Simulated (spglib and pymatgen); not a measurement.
An unreduced description of a crystal follows.

```
CELL_PARAMETERS angstrom
      6.24003    -0.92455     2.35739
      5.80458     3.01624     1.59973
     -2.10120    -5.80221     3.28630
ATOMIC_POSITIONS crystal
  Ge 0.20429 0.35944 0.90761
  Ge 0.70429 0.35944 0.74094
  Mn 0.95429 0.85944 0.82427
  Mn 0.45429 0.85944 0.32427
  Ni 0.70429 0.35944 0.40761
  Ni 0.20429 0.35944 0.24094
```

Problem. What is the symmetry of this crystal? Give space group, standard cell and sites.

Solution. Hexagonal, point group 6/mmm, Pearson symbol hP6; the primitive cell holds 6 atoms. Sites, in one of the equivalent choices of origin:

Space group P6₃/mmc (No. 194); a = 4.037 Å, b = 4.037 Å, c = 5.390 Å, α = 90.00°, β = 90.00°, γ = 120.00°

```tsv
atom	site	symmetry	x	y	z
Mn	2a	-3m.	0.0000	0.0000	0.0000
Ni	2d	-6m2	0.6667	0.3333	0.2500
Ge	2c	-6m2	0.3333	0.6667	0.2500
```

Structure: Materials Project mp-21090, relaxed with DFT. (spglib and pymatgen; tolerance 0.01 Å.)
